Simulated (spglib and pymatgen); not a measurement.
**CsSeO$_{4}$: one structure**

Consider the following.

```
CELL_PARAMETERS angstrom
     -2.98002     2.98002     7.38657
      2.98002    -2.98002     7.38657
      2.98002     2.98002    -7.38657
ATOMIC_POSITIONS crystal
  Cs 0.75000 0.25000 0.50000
  Cs 0.00000 0.00000 0.00000
  Se 0.25000 0.75000 0.50000
  Se 0.50000 0.50000 0.00000
  O  0.08152 0.81371 0.26781
  O  0.56371 0.79590 0.23219
  O  0.54590 0.81371 0.73219
  O  0.56371 0.33152 0.76781
  O  0.66848 0.43629 0.23219
  O  0.18629 0.91848 0.73219
  O  0.20410 0.43629 0.76781
  O  0.18629 0.45410 0.26781
```

Question: Determine the space group and list the independent atoms.

Answer: Tetragonal, point group 4/mmm, Pearson symbol tI24; the primitive cell holds 12 atoms. Sites, in one of the equivalent choices of origin:

Space group I4₁/amd, origin choice 1 (No. 141); a = 5.9600 Å, b = 5.9600 Å, c = 14.7731 Å, α = 90.00°, β = 90.00°, γ = 90.00°

```tsv
atom	site	symmetry	x	y	z
Cs	4a	-4m2	0.0000	0.0000	0.0000
Se	4b	-4m2	0.0000	0.0000	0.5000
O	16h	.m.	0.2678	0.0000	0.1863
```

Structure: Materials Project mp-1102197, relaxed with DFT. Worked out with spglib and pymatgen to 0.01 Å.
